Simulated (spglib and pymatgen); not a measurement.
YbBi$_{2}$IO$_{4}$ structure problem

```
YbBi2IO4
1.0
    3.94739     0.00000     0.00000
    0.00000     3.94739     0.00000
    0.00000     0.00000     9.74093
Yb Bi I O
1 2 1 4
Direct
  0.00000   0.00000   0.00000
  0.50000   0.50000   0.75107
  0.50000   0.50000   0.24893
  0.00000   0.00000   0.50000
  0.50000   0.00000   0.85600
  0.50000   0.00000   0.14400
  0.00000   0.50000   0.85600
  0.00000   0.50000   0.14400
```

Task: Reduce this cell to its standard setting and name the space group.

Result: Tetragonal, point group 4/mmm, Pearson symbol tP8; the primitive cell holds 8 atoms. Sites, in one of the equivalent choices of origin:

Space group P4/mmm (No. 123); a = b = 3.947 Å, c = 9.741 Å, α = β = γ = 90.00°

```tsv
atom	site	symmetry	x	y	z
Yb	1a	4/mmm	0.0000	0.0000	0.0000
Bi	2h	4mm	0.5000	0.5000	0.2489
I	1b	4/mmm	0.0000	0.0000	0.5000
O	4i	2mm.	0.0000	0.5000	0.1440
```

Structure: Materials Project mp-628599, relaxed with DFT. (spglib and pymatgen; tolerance 0.01 Å.)
